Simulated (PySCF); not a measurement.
Gas-phase reaction: 2 TaCl5 + 2 N2H2 = 2 TaCl4NH2 + 2 N + Cl2

Method: PySCF energies plus ideal-gas RRHO corrections (1 bar). † marks an energy on the PBE0/def2-TZVP geometry and frequencies; other levels use their own. CCSD(T) freezes the core. Open shells (unrestricted): N (multiplicity 4); the rest are closed-shell singlets. Ta: scalar-relativistic def2 core potential, no spin-orbit coupling. TaCl4NH2: computed as isolated molecules; such fragments, hydroxides, amides, oligomers or adducts are transient or little studied in the gas. CCSD(T) isn't extrapolated to the basis-set limit. The harmonic model lacks anharmonicity and excited electronic states, which grow with temperature; levels with a mode under 35 cm⁻¹ are left out. Soft modes under 120 cm⁻¹ make the harmonic entropy rough for TaCl5, TaCl4NH2.

ΔH° and ΔS° at 298 K: CCSD(T)/def2-SVP† 612 kJ, 104 J/K; HF/def2-TZVP† 164 kJ, 104 J/K; M06-2X/def2-TZVP† 640 kJ, 104 J/K; PBE/def2-SVP 804 kJ, 108 J/K; PBE/def2-TZVP† 771 kJ, 104 J/K.

With the heat capacities included, give log10 K (1 bar) at 500, 800, 1400, 1800, 2000 K from CCSD(T)/def2-SVP†, HF/def2-TZVP†, M06-2X/def2-TZVP†, PBE/def2-SVP, PBE/def2-TZVP†.


| T (K) | CCSD(T)/def2-SVP† | HF/def2-TZVP† | M06-2X/def2-TZVP† | PBE/def2-SVP | PBE/def2-TZVP† |
|---|---|---|---|---|---|
| 500 | -58.3 | -11.6 | -61.3 | -78.1 | -74.9 |
| 800 | -33.9 | -4.7 | -35.8 | -46.2 | -44.3 |
| 1400 | -16.2 | 0.5 | -17.2 | -23.1 | -22.1 |
| 1800 | -10.9 | 2.1 | -11.7 | -16.2 | -15.5 |
| 2000 | -9.0 | 2.7 | -9.7 | -13.7 | -13.1 |
